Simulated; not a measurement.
# How fast states decay through Li2BrCl, part 2 of 2

Aim: relax a made-up compound, Li2BrCl, and see how good a tunnel barrier it would be. It is built by putting Br for part of the Cl in the LiCl structure of space group P6_3mc, with the volume rescaled by atomic radii. The parent structure comes from the Materials Project.

LDA DFT, plane waves, PAW files (the session's first sound run).

So far, decay constant at the filling level, zone centre (Å⁻¹): step 4 (decaying states in the gap, plane (100), k-mesh 8×4×8) 0.356.

The structure was built from a prototype and need not be the compound's stable phase.

**6. Decaying states in the gap, plane (101), k-mesh 8×8×8 (continued)**

K parallel (0.5, 0); values up to 1.5 1/Å, a degenerate pair printed once or twice; energies at which all values exceed this have no row. Table of Im kz of the slowest decaying states by energy, zero at the highest filled level on the SCF mesh:

```tsv
energy (eV)	decay 1 (Å⁻¹)	decay 2 (Å⁻¹)	decay 3 (Å⁻¹)	decay 4 (Å⁻¹)
-1.00	0.0807	0.246	0.288	0.950
-0.72	0.120	0.377	0.531	0.576
-0.44	0.254	0.453	0.665	1.12
-0.16	0.363	0.507	0.753	1.14
-0.02	0.0648	0.124	0.399	0.528
0.12	0.168	0.308	0.430	0.547
0.40	0.265	0.456	0.479	0.579
0.68	0.324	0.517	0.536	0.604
0.96	0.367	0.547	0.588	0.623
1.24	0.399	0.570	0.625	0.639
1.52	0.425	0.589	0.651	0.652
1.80	0.445	0.604	0.659	0.673
2.08	0.460	0.615	0.665	0.688
2.36	0.471	0.622	0.669	0.699
2.64	0.479	0.625	0.669	0.707
2.92	0.484	0.625	0.668	0.712
3.20	0.486	0.621	0.664	0.714
3.48	0.486	0.613	0.658	0.714
3.76	0.483	0.601	0.649	0.713
4.04	0.477	0.586	0.637	0.709
4.32	0.469	0.566	0.622	0.704
4.60	0.459	0.542	0.602	0.697
4.88	0.447	0.512	0.578	0.671
5.16	0.435	0.476	0.546	0.623
5.44	0.428	0.431	0.497	0.572
5.72	0.360	0.433	0.516	0.672
6.00	0.225	0.405	0.452	0.653
```

At the listed wavevectors the last open channel is at -0.02 eV and the next at +5.02 eV on the grid. At +2.50 eV, the grid energy nearest the filling level (the middle of the gap on the SCF mesh), the slowest state at the listed wavevectors decays with κ = 0.370 Å⁻¹, its amplitude falling by e over 2.7 Å; the first such run, plane (100), gave 0.356 Å⁻¹.

**7. Band edges at another level**

This step: PBEsol DFT, plane waves, PAW files.

The edges again with PBEsol, at the same atoms.

The input, input.yaml:

```yaml
crystal:
  lattice:
    - [3.9153848501, 0.0, 0.0]
    - [-1.9576924251, 3.3908227458, 0.0]
    - [0.0, 0.0, 6.2868287158]
  atoms:
    - { symbol: Li, position: [0.6666666667, 0.3333333333, 0.8949005218] }
    - { symbol: Li, position: [0.3333333333, 0.6666666667, 0.360040396] }
    - { symbol: Br, position: [0.6666666667, 0.3333333333, 0.5005696909] }
    - { symbol: Cl, position: [0.3333333333, 0.6666666667, 0.9944913913] }
kpoints:
  mp_grid: { grid: [8, 8, 4] }
  band_path: { path: [VBM, CBM], npoints: 30 }
scf:
  occupations: { method: fixed }
hamiltonian:
  xc: pbesol
output:
  eigenvalues: true
```

On the command line:

```console
dft run input.yaml --threads 2 --pin off --max-ram 4096MiB --backend cpu --events-out ev --progress --plain --runs-dir out
```

The job ended after 4.3 s (2 threads of Intel Xeon Platinum 8259CL at 2.50GHz (Skylake/Cascade Lake), shared host; peak memory 0.41 GiB).

This step gave:

| Item | Value |
| --- | --- |
| free energy | -4209.9584 eV |
| Fermi energy | 0.8922 eV |
| gap on the k-mesh | 5.186 eV |
| gap on path | 5.186 eV, by band count; negative where bands overlap |
| direct gap on path | 5.186 eV |

Levels at VBM (eV): -2.80, -1.13, -1.13, -0.31, 0.00, 0.00, 5.19, 7.29.

The searched edges give 5.19 eV, as on the mesh.

**8. Complex bands at another level**

This step: PBEsol DFT, plane waves, PAW files; complex bands by layer matching along the plane's normal.

The complex bands at that level, over its own gap, at (0, 0) and (0.5, 0).

The input, input.yaml:

```yaml
crystal:
  lattice:
    - [3.91538485, 0.0, 0.0]
    - [0.0, 6.286828716, 0.0]
    - [1.957692425, 0.0, 3.390822746]
  atoms:
    - { symbol: Li, position: [0.6666666667, 0.8949005218, 0.6666666667] }
    - { symbol: Li, position: [0.3333333333, 0.360040396, 0.3333333333] }
    - { symbol: Br, position: [0.6666666667, 0.5005696909, 0.6666666667] }
    - { symbol: Cl, position: [0.3333333333, 0.9944913913, 0.3333333333] }
kpoints:
  mp_grid: { grid: [8, 4, 8] }
scf:
  occupations: { method: fixed }
hamiltonian:
  xc: pbesol
output:
  eigenvalues: true
  transmission:
    leads: [[0, 0]]
    kpoints: [[0.0, 0.0], [0.5, 0.0]]
    e_range: [-1.0, 6.19]
    de: 0.18
```

The job ended after 25 s (2 threads; peak memory 0.61 GiB).

Numbers from this step:

```yaml
level_to_which_the_leads_are_filled: 2.593 eV from the Fermi level
decay_constant_at_the_filling_level_zone_centre: 0.3644 Å⁻¹
decay_constant_at_the_filling_level_slowest_listed_point: 0.3644 Å⁻¹
```

K parallel (0, 0); values up to 1.5 1/Å, a degenerate pair printed once or twice; energies at which all values exceed this have no row. Table of Im kz of the slowest decaying states by energy, zero at the highest filled level on the SCF mesh:

```tsv
energy (eV)	decay 1 (Å⁻¹)	decay 2 (Å⁻¹)	decay 3 (Å⁻¹)	decay 4 (Å⁻¹)
-1.00	0.0959	0.160	0.270	0.571
-0.46	0.339	0.528	1.27	1.48
0.08	0.0972	0.217	0.423	0.631
0.44	0.215	0.452	0.460	0.672
0.98	0.294	0.497	0.590	0.711
1.52	0.336	0.519	0.660	0.732
2.06	0.358	0.529	0.698	0.742
2.60	0.364	0.529	0.717	0.744
2.96	0.361	0.524	0.722	0.742
3.50	0.344	0.510	0.718	0.726
4.04	0.309	0.489	0.669	0.704
4.58	0.244	0.460	0.609	0.682
4.94	0.165	0.436	0.567	0.665
5.48	0.394	0.496	0.633	0.679
6.02	0.340	0.412	0.588	0.595
```

K parallel (0.5, 0); values up to 1.5 1/Å, a degenerate pair printed once or twice; energies at which all values exceed this have no row. Table of Im kz of the slowest decaying states by energy, zero at the highest filled level on the SCF mesh:

```tsv
energy (eV)	decay 1 (Å⁻¹)	decay 2 (Å⁻¹)	decay 3 (Å⁻¹)	decay 4 (Å⁻¹)
-1.00	0.0735	0.232	0.449	-
-0.46	0.0906	0.523	0.558	-
0.08	0.322	0.568	0.677	-
0.44	0.383	0.587	0.717	-
0.98	0.437	0.603	0.750	-
1.52	0.467	0.610	0.763	-
2.06	0.481	0.609	0.764	-
2.60	0.484	0.600	0.754	-
2.96	0.481	0.591	0.743	-
3.50	0.470	0.572	0.720	1.45
4.04	0.451	0.547	0.689	1.39
4.58	0.423	0.514	0.650	1.34
4.94	0.400	0.487	0.618	1.30
5.48	0.356	0.438	0.560	1.24
6.02	0.295	0.371	0.484	1.17
```

At the listed wavevectors the last open channel is at -0.10 eV and the next at +5.30 eV on the grid. At +2.60 eV, the grid energy nearest the filling level (the middle of the gap on the SCF mesh), the slowest state at the listed wavevectors decays with κ = 0.364 Å⁻¹, its amplitude falling by e over 2.7 Å; the first such run, plane (100), gave 0.356 Å⁻¹.

**9. Outcome**

```json
{
 "band gap": "5.00 eV",
 "least decay constant at mid-gap, normal to (100)": "0.356 Å⁻¹",
 "least decay constant at mid-gap, normal to (101)": "0.370 Å⁻¹",
 "least decay constant on a mesh, normal to (100)": "0.356 Å⁻¹",
 "least decay constant, PBEsol": "0.364 Å⁻¹"
}
```

What this shows: With LDA, the slowest decay at the wavevectors tried is κ = 0.356 Å⁻¹, normal to (100). Through such a film the transmission near mid-gap falls as exp(−2κd), a factor of ten every 3.2 Å. The directions tried decay at nearly the same rate. A free electron under a barrier of half the gap would need a mass of 0.19 mₑ to decay at this rate. With PBEsol the gap goes from 5.00 to 5.19 eV and the decay constant, over the first 2 listed wavevectors, from 0.356 to 0.364 Å⁻¹. The compound is made up by substitution; its stability against other phases and against distortions of the cell's symmetry was not tested. A semilocal functional narrows gaps, so real decay constants are likely larger.

[Logs are printed without paths, hosts, clocks, repeated set-up lines and the standing remarks that a program may print on its own settings, such as how far it seeks lower states.]

[Hosts, paths, dates, database ids (printed as entryN), source tags and the programs' standing remarks are cut or masked in the printed files.]

[New means built here by substitution; the compound itself may be known and measured.]
